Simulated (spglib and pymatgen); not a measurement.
Ti₆Al₁₆Pt₇ structure problem

A powder of Ti6Al16Pt7 is cubic.

Simulated powder pattern, Cu Kα, λ = 1.54184 Å (kinematic, ideal powder, no thermal factors, no anomalous dispersion; the 18 strongest lines at most, above 1 %, up to 2θ = 90°):

```csv
2θ (°),I/Imax (%)
20.67,4.7
24.29,8.5
25.39,100
29.40,52
32.10,10
36.21,11
38.49,10
42.06,83
44.08,9.2
44.74,6.2
49.77,70
52.14,11
60.99,13
67.15,29
69.13,19
76.86,21
78.27,5.0
82.48,23
```

Q: What lattice and cell parameters give these lines?

A: Centring F, a = 12.153 Å, b = 12.153 Å, c = 12.153 Å, α = 90.00°, β = 90.00°, γ = 90.00°. Lines: 20.67° (220), 24.29° (311), 25.39° (222), 29.40° (400), 32.10° (331), 36.21° (422), 38.49° (333)+(511), 42.06° (440), 44.08° (531), 44.74° (442)+(600), 49.77° (622), 52.14° (444), 60.99° (800), 67.15° (662), 69.13° (840), 76.86° (844), 78.27° (933)+(755), 82.48° (10 2 2)+(666). The structure behind the pattern has space group Fm-3m (No. 225); the lines alone need not fix it.

Coordinates from mp-978976 of the Materials Project (computed, not measured). Worked out with spglib and pymatgen to 0.01 Å.
